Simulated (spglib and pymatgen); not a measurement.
## CeBr3 in P6₃/m

```cif
data_Br6Ce2
_chemical_formula_sum 'Ce2 Br6'
_space_group_name_H-M_alt 'P63/m'
_space_group_IT_number 176
_space_group_name_Hall '-P 6c'
_cell_length_a 8.08676
_cell_length_b 8.08676
_cell_length_c 4.39952
_cell_angle_alpha 90.000
_cell_angle_beta 90.000
_cell_angle_gamma 120.000
loop_
_atom_site_label
_atom_site_type_symbol
_atom_site_symmetry_multiplicity
_atom_site_Wyckoff_symbol
_atom_site_fract_x
_atom_site_fract_y
_atom_site_fract_z
_atom_site_occupancy
Ce1 Ce 2 c 0.33333 0.66667 0.25000 1
Br1 Br 6 h 0.38830 0.30037 0.25000 1
```

Describe the stacking of atomic layers parallel to (100) and the surface mesh of an ideal cut.

Surface mesh 4.400 Å × 8.087 Å, angle 90.0°, area 35.58 Å². The stacking repeats (up to a lateral shift) every 7.003 Å. Layers (atoms within 0.1 Å grouped), per mesh:

```csv
layer,height (Å),atoms,formal charge,gap to next (Å)
1,0.00,Br,-1,0.38
2,0.38,Ce,+3,0.23
3,0.62,Br,-1,1.49
4,2.10,Br,-1,1.23
5,3.34,Br,-1,1.49
6,4.82,Br,-1,0.23
7,5.05,Ce,+3,0.38
8,5.44,Br,-1,1.56
```

With formal charges Ce +3, Br -1: the layers are charged, but a repeat unit that starts at layer 1 has no dipole, Tasker type II (non-polar for that cut).

The structure is the DFT-relaxed one (GGA, GGA+U or r2SCAN) of Materials Project entry mp-569850. By spglib and pymatgen, symprec 0.01 Å.
